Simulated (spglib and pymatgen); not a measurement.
Space group Im-3m (No. 229); a = 5.686 Å, b = 5.686 Å, c = 5.686 Å, α = 90.00°, β = 90.00°, γ = 90.00°

| atom | site | symmetry | x | y | z |
|---|---|---|---|---|---|
| Fe | 6b | 4/mm.m | 0.0000 | 0.0000 | 0.5000 |
| Fe | 8c | .-3m | 0.2500 | 0.2500 | 0.2500 |
| Co | 2a | m-3m | 0.0000 | 0.0000 | 0.0000 |

Question: Decompose the zone-centre vibrations into irreducible representations and say which are IR or Raman active.

Answer: Point group m-3m, 8 atoms in the primitive cell, 24 modes. Γ = A2u + Eu + 5T1u + 2T2u. Acoustic: T1u. IR active: 4T1u. Raman active: none. Silent: A2u + Eu + 2T2u. (Labels as in phonopy's character tables, standard setting.)

Structure: Materials Project mp-1080603, relaxed with DFT. By spglib and pymatgen, symprec 0.01 Å.
